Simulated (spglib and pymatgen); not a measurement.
## TbSe$_{2}$ in P4/nmm

Space group P4/nmm, origin choice 1 (No. 129); a = 4.0726 Å, b = 4.0726 Å, c = 8.3227 Å, α = 90.00°, β = 90.00°, γ = 90.00°

| atom | site | symmetry | x | y | z |
|---|---|---|---|---|---|
| Tb | 2c | 4mm | 0.0000 | 0.5000 | 0.2731 |
| Se | 2c | 4mm | 0.5000 | 0.0000 | 0.3692 |
| Se | 2a | -4m2 | 0.0000 | 0.0000 | 0.0000 |

In the conventional cell, repeated periodically, the Se atom at (0.0000, 0.0000, 0.0000) of the first cell is removed; no atom relaxes.

**Question.** Which space group has the crystal after this change?

**Answer.** Tetragonal, point group -42m (order 8, from 16), Pearson symbol tP5. Sites in one of the equivalent settings:

Space group P-4m2 (No. 115); a = b = 4.073 Å, c = 8.323 Å, α = β = γ = 90.00°

```tsv
atom	site	symmetry	x	y	z
Tb	2g	2mm.	0.0000	0.5000	0.2731
Se	2g	2mm.	0.5000	0.0000	0.3692
Se	1b	-4m2	0.5000	0.5000	0.0000
```

The structure is the DFT-relaxed one (GGA, GGA+U or r2SCAN) of Materials Project entry mp-1025077. Worked out with spglib and pymatgen to 0.01 Å.
